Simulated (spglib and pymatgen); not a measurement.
A powder of Ta4Fe2N is cubic.

Simulated powder pattern, Mo Kα, λ = 0.71073 Å (kinematic, ideal powder, no thermal factors, no anomalous dispersion; the 18 strongest lines at most, above 1 %, up to 2θ = 45°):

```tsv
2θ (°)	I/Imax (%)
12.16	6.2
15.32	46
17.23	49
18.29	100
19.92	41
23.41	9.3
27.17	9.9
28.99	17
30.08	49
30.71	19
32.35	5.8
35.43	21
36.34	8.7
36.88	9.0
41.78	7.0
43.06	15
43.52	6.2
44.30	10
```

### Question
What lattice and cell parameters give these lines?

### Answer
Centring F, a = b = c = 11.6211 Å, α = β = γ = 90.00°. Lines: 12.16° (222), 15.32° (331), 17.23° (422), 18.29° (511)+(333), 19.92° (440), 23.41° (622), 27.17° (553)+(731), 28.99° (733), 30.08° (822)+(660), 30.71° (555)+(751), 32.35° (753)+(911), 35.43° (933)+(771), 36.34° (862)+(10 2 0), 36.88° (951)+(773), 41.78° (10 6 0)+(866), 43.06° (884)+(12 0 0), 43.52° (11 5 1)+(777), 44.30° (10 6 4)+(12 2 2). The structure behind the pattern has space group Fd-3m, origin choice 1 (No. 227); the lines alone need not fix it.

Coordinates from mp-1193073 of the Materials Project (computed, not measured). Analysis: spglib and pymatgen, 0.01 Å.
